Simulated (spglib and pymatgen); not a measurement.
```cif
data_Cu4O8Sr4
_chemical_formula_sum 'Sr4 Cu4 O8'
_space_group_name_H-M_alt 'Cmcm'
_space_group_IT_number 63
_space_group_name_Hall '-C 2c 2'
_cell_length_a 3.59470
_cell_length_b 16.20314
_cell_length_c 3.92120
_cell_angle_alpha 90.000
_cell_angle_beta 90.000
_cell_angle_gamma 90.000
loop_
_atom_site_label
_atom_site_type_symbol
_atom_site_symmetry_multiplicity
_atom_site_Wyckoff_symbol
_atom_site_fract_x
_atom_site_fract_y
_atom_site_fract_z
_atom_site_occupancy
Sr1 Sr 4 c 0.00000 0.33255 0.25000 1
Cu1 Cu 4 c 0.00000 0.06285 0.25000 1
O1 O 4 c 0.00000 0.17960 0.25000 1
O2 O 4 c 0.00000 0.05391 0.75000 1
```

### Question
How many optical modes are there at Γ, of which symmetry, and which show in IR and Raman spectra?

### Answer
Point group mmm, 8 atoms in the primitive cell, 24 modes. Γ = 4Ag + 4B1g + 4B3g + 4B1u + 4B2u + 4B3u. Acoustic: B1u + B2u + B3u. IR active: 3B1u + 3B2u + 3B3u. Raman active: 4Ag + 4B1g + 4B3g. Silent: none. (Labels as in phonopy's character tables, standard setting.)

Coordinates from mp-5787 of the Materials Project (computed, not measured). Analysis: spglib and pymatgen, 0.01 Å.
